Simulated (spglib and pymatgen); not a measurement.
```
CELL_PARAMETERS angstrom
      5.40806    -1.76603     0.00000
      5.40806     1.76603     0.00000
     -0.28646     0.00000     8.37312
ATOMIC_POSITIONS crystal
  Zr 0.13778 0.13778 0.54896
  Zr 0.86222 0.86222 0.45104
  Zr 0.14041 0.14041 0.94124
  Zr 0.85959 0.85959 0.05876
  Zr 0.43717 0.43717 0.75425
  Zr 0.56283 0.56283 0.24575
  P  0.74720 0.74720 0.75030
  P  0.25280 0.25280 0.24970
  O  0.50000 0.50000 0.50000
```

Q: Write the same structure as an XYZ file.

A: 
```xyz
9
Lattice="5.4081 -1.7660 0.0000 5.4081 1.7660 0.0000 -0.2865 0.0000 8.3731" Properties=species:S:1:pos:R:3 pbc="T T T"
Zr     1.3330     0.0000     4.5965
Zr     9.1967     0.0000     3.7766
Zr     1.2491     0.0000     7.8811
Zr     9.2806     0.0000     0.4920
Zr     4.5124     0.0000     6.3154
Zr     6.0172     0.0000     2.0577
P      7.8669     0.0000     6.2824
P      2.6628     0.0000     2.0908
O      5.2648     0.0000     4.1866
```

The structure is the DFT-relaxed one (GGA, GGA+U or r2SCAN) of Materials Project entry mp-1215342. Worked out with spglib and pymatgen to 0.01 Å.
